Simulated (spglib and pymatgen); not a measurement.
Space group Cmce (No. 64); a = 14.641 Å, b = 11.412 Å, c = 11.384 Å, α = 90.00°, β = 90.00°, γ = 90.00°

| atom | site | symmetry | x | y | z |
|---|---|---|---|---|---|
| Mo | 8d | 2.. | 0.1259 | 0.0000 | 0.0000 |
| Mo | 8f | m.. | 0.0000 | 0.1461 | 0.0674 |
| Mo | 8f | m.. | 0.0000 | 0.4327 | 0.3536 |
| Cl | 16g | 1 | 0.1192 | 0.0759 | 0.2051 |
| Cl | 16g | 1 | 0.3806 | 0.2955 | 0.0761 |
| Cl | 8f | m.. | 0.0000 | 0.3513 | 0.1482 |
| Cl | 8d | 2.. | 0.2884 | 0.0000 | 0.0000 |

How many optical modes are there at Γ, of which symmetry, and which show in IR and Raman spectra?

Point group mmm, 36 atoms in the primitive cell, 108 modes. Γ = 14Ag + 13B1g + 13B2g + 14B3g + 11Au + 16B1u + 16B2u + 11B3u. Acoustic: B1u + B2u + B3u. IR active: 15B1u + 15B2u + 10B3u. Raman active: 14Ag + 13B1g + 13B2g + 14B3g. Silent: 11Au. (Labels as in phonopy's character tables, standard setting.)

Coordinates from mp-620029 of the Materials Project (computed, not measured). Worked out with spglib and pymatgen to 0.01 Å.
